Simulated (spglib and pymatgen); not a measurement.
The cell below is in an arbitrary setting: basis, origin, orientation and order of atoms are not standard.

```
CELL_PARAMETERS angstrom
     -8.88447     7.63243    -5.19155
     -0.78339   -10.52358    -2.17232
      4.94843     0.73703     7.07314
ATOMIC_POSITIONS crystal
  Na 0.58040 0.06698 0.77136
  Na 0.70674 0.83670 0.64770
  Na 0.20674 0.33670 0.64770
  Na 0.61984 0.60642 0.81080
  Na 0.20674 0.83670 0.64770
  Na 0.70674 0.33670 0.64770
  Na 0.79364 0.06698 0.48460
  Na 0.83308 0.60642 0.52404
  O  0.83037 0.82534 0.52133
  O  0.04689 0.05392 0.56466
  O  0.32542 0.11944 0.01638
  O  0.06039 0.82534 0.25135
  O  0.30103 0.05392 0.31880
  O  0.64741 0.40030 0.01156
  O  0.02021 0.27310 0.03798
  O  0.76607 0.27310 0.28384
  O  0.58311 0.84806 0.77407
  O  0.35309 0.84806 0.04405
  O  0.36659 0.61948 0.73074
  O  0.15354 0.11944 0.34450
  O  0.08806 0.55396 0.27902
  O  0.39327 0.40030 0.25742
  O  0.25994 0.55396 0.95090
  O  0.11245 0.61948 0.97660
  S  0.26523 0.57417 0.45619
  S  0.14825 0.09923 0.83921
  S  0.29029 0.09923 0.48125
  S  0.12319 0.57417 0.81415
```

Question: Determine the space group and list the independent atoms.

Answer: Orthorhombic, point group mmm, Pearson symbol oP28; the primitive cell holds 28 atoms. Sites, in one of the equivalent choices of origin:

Space group Pnma (No. 62); a = 9.438 Å, b = 6.933 Å, c = 5.196 Å, α = β = γ = 90.00°

```json
[
 {"atom": "Na", "site": "4b", "symmetry": "-1", "x": "0.0000", "y": "0.0000", "z": "0.5000"},
 {"atom": "Na", "site": "4c", "symmetry": ".m.", "x": "0.1434", "y": "0.7500", "z": "0.0197"},
 {"atom": "S", "site": "4c", "symmetry": ".m.", "x": "0.1790", "y": "0.2500", "z": "0.0125"},
 {"atom": "O", "site": "4c", "symmetry": ".m.", "x": "0.3359", "y": "0.2500", "z": "0.0327"},
 {"atom": "O", "site": "4c", "symmetry": ".m.", "x": "0.1350", "y": "0.2500", "z": "0.7386"},
 {"atom": "O", "site": "8d", "symmetry": "1", "x": "0.1229", "y": "0.0768", "z": "0.1404"}
]
```

The structure is the DFT-relaxed one (GGA, GGA+U or r2SCAN) of Materials Project entry mp-505274. Worked out with spglib and pymatgen to 0.01 Å.
